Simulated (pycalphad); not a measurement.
Computed with pycalphad from the COST 507 light-alloy database (1999), at 1 atm. The data set is of 1999 and partly superseded. Phase fractions are per mole of atoms.

Problem. Give the equilibrium state of Al-3.803Ti (wt.%) at 550 K.

Solution. fcc, fraction 0.914, with 0.05 Ti wt.%; AL3M_D022, fraction 0.086, with 37.2 Ti wt.%.

Problem. Give the equilibrium state of Al-3.803Ti (wt.%) at 950 K.

Solution. 
```
T = 950.00 K, P = 101325 Pa, N = 1 mol of atoms
G = -41467 J/mol, H = 25357 J/mol, S = 70.34 J/(mol K)  (SER reference)
chemical potentials (J/mol): Al -39040, Ti -150385
phase             fraction      x(Al)      x(Ti)
LIQUID              0.9159     0.9992   0.000834
AL3M_D022           0.0841     0.7500     0.2500
```

Database names, with the compositions (at.%) that they take in these runs: AL3M_D022: Al 75 Ti 25.
